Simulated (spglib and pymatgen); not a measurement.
# TlCr2FeO8 structure problem

An unreduced description of a crystal follows.

```
TlCr2FeO8
1.0
   -5.03552    -1.38414     0.68810
   -0.77392    -9.88488     1.14053
    4.05088     8.81693     2.84279
Cr Fe O Tl
2 1 8 1
Direct
  0.38008   0.61275   0.01909
  0.25394   0.35061   0.36867
  0.81701   0.98168   0.19388
  0.71062   0.75744   0.14053
  0.09770   0.75934   0.02989
  0.92340   0.20592   0.24723
  0.50949   0.66668   0.25636
  0.53632   0.20402   0.35787
  0.12453   0.29668   0.13140
  0.21214   0.25896   0.64205
  0.42188   0.70440   0.74571
  0.31701   0.98168   0.69388
```

Task: Reduce this cell to its standard setting and name the space group.

Result: Monoclinic, point group 2/m, Pearson symbol mS24; the primitive cell holds 12 atoms. Sites, in one of the equivalent choices of origin:

Space group C2/m (No. 12); a = 8.9474 Å, b = 5.5613 Å, c = 8.2875 Å, α = 90.00°, β = 94.49°, γ = 90.00°

```tsv
atom	site	symmetry	x	y	z
Cr	4i	m	0.3689	0.0000	0.1941
Tl	2c	2/m	0.5000	0.5000	0.5000
Fe	2a	2/m	0.0000	0.0000	0.0000
O	4i	m	0.3150	0.0000	0.3775
O	8j	1	0.4735	0.2492	0.1709
O	4i	m	0.2223	0.0000	0.0583
```

Coordinates from mp-1208083 of the Materials Project (computed, not measured). Analysis: spglib and pymatgen, 0.01 Å.
